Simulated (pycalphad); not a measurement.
Effect of Mg content in Al-Mg-Cu

All values are pycalphad results on the COST 507 light-alloy database (1999) (1 atm), not direct measurements. The database dates from 1999; later assessments differ in places, in temperatures and in the compounds included. Phase fractions are per mole of atoms.

```
alloy                       liquidus (K)  first solid  solidus (K)                                  phases at 525 K
--------------------------  ------------  -----------  -----------  -----------------------------------------------
Al-0.2487Mg-2.462Cu (wt.%)           926       FCC_A1          869                     FCC_A1 0.97, ALCU_THETA 0.03
Al-0.3287Mg-2.462Cu (wt.%)           925       FCC_A1          868  FCC_A1 0.97, ALCU_THETA 0.03, SPHASE under 0.01
Al-0.4976Mg-2.462Cu (wt.%)           925       FCC_A1          865        FCC_A1 0.97, ALCU_THETA 0.02, SPHASE 0.01
Al-0.6576Mg-2.463Cu (wt.%)           924       FCC_A1          862        FCC_A1 0.97, ALCU_THETA 0.02, SPHASE 0.01
Al-1.316Mg-2.465Cu (wt.%)            920       FCC_A1          851                         FCC_A1 0.96, SPHASE 0.04
```

Database names, with the compositions (at.%) that they take in these runs: ALCU_THETA: Al 67 Cu 33; SPHASE: Al 50 Mg 25 Cu 25. FCC_A1 is fcc.
